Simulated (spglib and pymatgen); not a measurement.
V2Co9Mo structure problem

This cell was written in a non-standard basis with a shifted origin.

```xyz
12
Lattice="10.7559 4.1967 4.9004 -5.0264 -0.6394 -4.4712 -8.3441 0.7150 -0.9351" Properties=species:S:1:pos:R:3 pbc="T T T"
Co   -11.7029     0.1919    -4.2874
Co    -0.4760     1.5297    -1.3690
Co    -4.5394     2.1058    -0.0435
Co     3.2556     4.2848     2.8517
Co     0.3254     2.3093     0.8591
Co    -5.0619     0.1721    -1.5372
Co     0.8495     4.2495     2.3439
Co     2.4569     3.5933     0.6309
Co    -2.1190     2.2004     0.3821
Mo    -6.3098     2.3439    -1.7959
V      4.9282     3.6307     1.0877
V     -2.9557     1.4206    -1.8790
```

Task: What is the symmetry of this crystal? Give space group, standard cell and sites.

Result: Trigonal, point group 3m, Pearson symbol hR12; the primitive cell holds 12 atoms. Sites, in one of the equivalent choices of origin:

Space group R3m, hexagonal axes (No. 160); a = b = 5.034 Å, c = 18.302 Å, α = β = 90.00°, γ = 120.00°

```tsv
atom	site	symmetry	x	y	z
V	3a	3m	0.0000	0.0000	0.2185
V	3a	3m	0.0000	0.0000	0.0004
Co	9b	.m	0.0103	0.5052	0.2235
Co	9b	.m	0.1711	0.3422	0.1108
Co	9b	.m	0.1651	0.3301	0.3325
Mo	3a	3m	0.0000	0.0000	0.7806
```

Coordinates from mp-1216772 of the Materials Project (computed, not measured). (spglib and pymatgen; tolerance 0.01 Å.)
